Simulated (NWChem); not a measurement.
# CH2Cl2GeO; SMILES O=[CH][GeH]([Cl])[Cl]

```xyz
7

O      0.0544    -2.8449     0.0000
C      0.6416    -1.7899     0.0000
Ge    -0.3803    -0.0383     0.0000
Cl     0.2363     1.0774    -1.7664
Cl     0.2363     1.0774     1.7664
H      1.7719    -1.7143     0.0000
H     -1.9207    -0.1929     0.0000
```
Atoms are numbered in this order, from 1.

Computed with NWChem. Geometry: optimised at PBE-D3(BJ)/def2-SVP.

For level B97-2/def2-SVP:

```
Item              Result
----------------  ------
orbital gap (eV)    5.08
```

**Question.** Estimate the same quantities for level B3LYP/def2-SVP.

**Answer.** 
- orbital gap (eV): 4.94
